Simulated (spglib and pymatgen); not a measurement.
```cif
data_H4O16Se4Zn2
_chemical_formula_sum 'Zn2 H4 Se4 O16'
_space_group_name_H-M_alt 'P21/c'
_space_group_IT_number 14
_space_group_name_Hall '-P 2ybc'
_cell_length_a 5.16590
_cell_length_b 8.78213
_cell_length_c 8.54135
_cell_angle_alpha 90.000
_cell_angle_beta 119.243
_cell_angle_gamma 90.000
loop_
_atom_site_label
_atom_site_type_symbol
_atom_site_symmetry_multiplicity
_atom_site_Wyckoff_symbol
_atom_site_fract_x
_atom_site_fract_y
_atom_site_fract_z
_atom_site_occupancy
Zn1 Zn 2 a 0.00000 0.00000 0.00000 1
H1 H 4 e 0.42429 0.49065 0.14660 1
Se1 Se 4 e 0.66740 0.18376 0.21223 1
O1 O 4 e 0.30421 0.58796 0.10020 1
O2 O 4 e 0.34345 0.14433 0.03345 1
O3 O 4 e 0.04356 0.63671 0.31107 1
O4 O 4 e 0.68338 0.36643 0.27106 1
```

Task: List the strongest reflections for Co Kα radiation (λ = 1.79026 Å).

Result: Simulated powder pattern, Co Kα, λ = 1.79026 Å (kinematic, ideal powder, no thermal factors, no anomalous dispersion; the 30 strongest lines at most, above 1 %, up to 2θ = 90°):

| 2θ (°) | I/Imax (%) | hkl |
|---|---|---|
| 18.13 | 84 | (011) |
| 25.80 | 100 | (110) |
| 25.98 | 19 | (-1 0 2) |
| 27.37 | 70 | (021) |
| 27.80 | 14 | (002) |
| 28.58 | 96 | (-1 1 2) |
| 30.25 | 15 | (012) |
| 33.07 | 31 | (120) |
| 34.42 | 31 | (111) |
| 35.33 | 14 | (-1 2 2) |
| 36.73 | 50 | (022) |
| 40.93 | 11 | (-2 0 2) |
| 41.25 | 51 | (-1 3 1) |
| 42.71 | 20 | (-2 1 2) |
| 43.27 | 14 | (-2 1 1) |
| 44.10 | 10 | (-1 2 3) |
| 44.56 | 8.8 | (102) |
| 46.23 | 17 | (112) |
| 48.41 | 11 | (210) |
| 49.76 | 8.9 | (-1 0 4) |
| 50.30 | 15 | (041) |
| 53.03 | 8.4 | (220) |
| 56.40 | 17 | (033) |
| 57.43 | 8.0 | (004) |
| 58.84 | 8.1 | (-2 3 3) |
| 59.16 | 15 | (-2 2 4) |
| 67.95 | 9.8 | (231) |
| 68.16 | 8.2 | (-2 4 3) |
| 73.13 | 12 | (300) |
| 73.63 | 14 | (-1 5 3) |

Coordinates from mp-24547 of the Materials Project (computed, not measured). By spglib and pymatgen, symprec 0.01 Å.
